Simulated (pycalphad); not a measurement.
All values are pycalphad results on the COST 507 light-alloy database (1999) (1 atm), not direct measurements. The database dates from 1999; later assessments differ in places, in temperatures and in the compounds included. Diffusion is slow at the low end, where real alloys seldom reach equilibrium.

Molar enthalpy of Zn-0.315Al (wt.%) in equilibrium (SER reference):

| T (K) | H (kJ/mol) | phases |
|---|---|---|
| 850 | 23.16 | LIQUID |
| 810 | 21.90 | LIQUID |
| 770 | 20.65 | LIQUID |
| 730 | 19.39 | LIQUID |
| 710 | 18.76 | LIQUID |
| 690 | 18.14 | LIQUID |
| 670 | 10.31 | HCP_ZN |
| 650 | 9.73 | HCP_ZN |
| 610 | 8.57 | HCP_ZN |
| 570 | 7.44 | HCP_ZN |
| 530 | 6.32 | HCP_ZN |
| 490 | 5.22 | HCP_ZN |
| 450 | 4.07 | HCP_ZN + FCC_A1 |
| 410 | 2.95 | HCP_ZN + FCC_A1 |
| 370 | 1.87 | HCP_ZN + FCC_A1 |
| 330 | 0.82 | HCP_ZN + FCC_A1 |

Cooling from 690 K to 670 K, across the freezing range, releases 7.8 kJ/mol, or 120 J/g. The slope is 31 J/(mol K) in the liquid and 29 J/(mol K) just below the solidus, where it includes any heat of precipitation. Liquidus 690 K, solidus 684 K. Changes were sought between steps of 20 K, so a narrower field can be missed.

FCC_A1 is fcc; HCP_ZN is hcp (Zn).
